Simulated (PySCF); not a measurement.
Gas-phase reaction: 2 As2 = As4

Energies from PySCF, thermal terms from the rigid-rotor harmonic-oscillator model, ideal gas at 1 bar. † marks an energy on the PBE0/def2-TZVP geometry and frequencies; other levels use their own. All species are closed-shell singlets. As: all electrons, no relativistic terms.

PBE/def2-SVP gives ΔH°(298 K) = -257 kJ.

What do PBE0/def2-TZVP, ωB97M-V/def2-TZVP†, PBE0/def2-QZVP† give?

PBE0/def2-TZVP: -289 kJ; ωB97M-V/def2-TZVP†: -265 kJ; PBE0/def2-QZVP†: -286 kJ. For scale, ΔH°(298 K) is -257 kJ at this level, -265 kJ at ωB97M-V/def2-TZVP†, and runs from -326 to -157 kJ over the 20 levels computed († marks an energy on the PBE0/def2-TZVP geometry).
